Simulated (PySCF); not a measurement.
Gas-phase reaction: 2 Ge₂H₆ + 2 HF → GeH₂F₂ + 3 GeH₄

Computed with PySCF and rigid-rotor harmonic-oscillator thermochemistry at 1 bar. † marks an energy on the PBE0/def2-TZVP geometry and frequencies; other levels use their own. MP2 and CCSD(T) freeze the core. 6-31G* has spherical d functions here. All species are closed-shell singlets. Ge: all electrons, no relativistic terms. GeH₂F₂: computed as isolated molecules; such fragments, hydroxides, amides, oligomers or adducts are transient or little studied in the gas. MP2 isn't extrapolated to the basis-set limit; its ΔH°(298 K) is -109.2 kJ in def2-SVP and -69.1 kJ in def2-TZVPP. CCSD(T) isn't extrapolated to the basis-set limit; its ΔH°(298 K) is -108.1 kJ in def2-SVP and -71.9 kJ in def2-TZVPP. The harmonic model lacks anharmonicity and excited electronic states, which grow with temperature; levels with a mode under 35 cm⁻¹ are left out. Internal rotation in Ge₂H₆ is treated as a harmonic vibration of one conformer, which makes the entropy rough.

```json
[
 {"level": "CCSD(T)/def2-SVP†", "ΔE electronic, kJ": "-97", "ΔH°(298 K), kJ": "-108", "ΔS°(298 K), J/K": "-18", "ΔG°(2500 K), kJ": "-10"},
 {"level": "HF/6-31G*", "ΔE electronic, kJ": "-150", "ΔH°(298 K), kJ": "-160", "ΔS°(298 K), J/K": "-16", "ΔG°(2500 K), kJ": "-61"},
 {"level": "M06-2X/def2-TZVP†", "ΔE electronic, kJ": "-106", "ΔH°(298 K), kJ": "-117", "ΔS°(298 K), J/K": "-18", "ΔG°(2500 K), kJ": "-18"},
 {"level": "MP2/def2-TZVPP†", "ΔE electronic, kJ": "-59", "ΔH°(298 K), kJ": "-69", "ΔS°(298 K), J/K": "-18", "ΔG°(2500 K), kJ": "29"},
 {"level": "PBE0/def2-QZVP†", "ΔE electronic, kJ": "-51", "ΔH°(298 K), kJ": "-62", "ΔS°(298 K), J/K": "-18", "ΔG°(2500 K), kJ": "36"}
]
```
ΔH° is lowest at HF/6-31G* and highest at PBE0/def2-QZVP†. No reference value is set beside these.
